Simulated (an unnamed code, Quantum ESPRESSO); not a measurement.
**LuPt3 (P1, 4 atoms in the cell) computed with different codes at matched settings**

Self-consistent single point.

```yaml
crystal:
  lattice:
    - [4.04579, 0.00000, 0.00000]
    - [0.00000, 4.04579, 0.00000]
    - [0.00000, 0.00000, 4.04579]
  atoms:
    - { symbol: Lu, position: [0.01434, 0.98671, 0.02082] }
    - { symbol: Pt, position: [0.96532, 0.49907, 0.51282] }
    - { symbol: Pt, position: [0.49506, 0.00942, 0.47420] }
    - { symbol: Pt, position: [0.52528, 0.50479, 0.99216] }
```

Shared settings, as the unnamed code writes them: kpoints.mp_grid.grid = 5 5 5; magnetization.spin_orbit = true; scf.occupations.method = fermi_dirac; scf.occupations.width = 0.01 Ry. Potentials and cutoffs stand in the table.

| code | model | pressure (GPa) | largest force (eV/Å) | cutoff |
|---|---|---|---|---|
| unnamed code | PBEsol with spin-orbit coupling, PAW files made with PBE | -0.13 | 1.703 | 30.9 Ry |
| Quantum ESPRESSO | PBEsol, spin-orbit coupling, PSlibrary fully relativistic ultrasoft (PBE) pseudopotentials | -1.51 | 1.871 | 55 Ry |

Size of the force on each atom (eV/Å): Sizes of forces hide their directions.

```csv
code,Lu1,Pt2,Pt3,Pt4
unnamed code,1.259,1.703,1.366,1.458
Quantum ESPRESSO,1.149,1.871,1.301,1.517
```

The spread over the programs that give each value: pressure within 1.38 GPa; largest force within 0.168 eV/Å.

The unnamed code's pressure is given at a fixed set of plane waves, as the other plane-wave codes print theirs; with its correction for the finite basis it is 0.22 GPa (the shift of 0.35 GPa shows how far the cutoff is from converged).

The starting cell comes from a database of computed structures (which also holds hypothetical and non-ambient phases and stackings), without a prior relaxation at this level. Its atoms were displaced at random from the sites of space group no. 221.

Left out of this page: Elk (not drawn, or without a comparable value).

Keys are those of the unnamed code.
